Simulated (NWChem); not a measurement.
|  | SMILES | formula | geometry optimised at |
|---|---|---|---|
| A | CN(C)[SiH] | C2H7NSi, singlet | B3LYP/6-31G* (spherical d) |
| B | [SiH3]C#CC | C3H6Si | B3LYP/6-31G* (spherical d) |
| C | C(C#C)[SiH3] | C3H6Si | B3LYP/6-31G* (spherical d) |
| D | C=C=C[SiH3] | C3H6Si | B3LYP/6-31G* (spherical d) |

Question: Rank by solvation free energy in water, lowest first, as NWChem gives it at B3LYP/6-31G* with SMD on gas-phase geometries. Flexible species stand in one conformer each, which need not be the lowest.

Answer: A (-0.3 kcal/mol), C (0.6 kcal/mol), B (1.4 kcal/mol), D (2.3 kcal/mol)
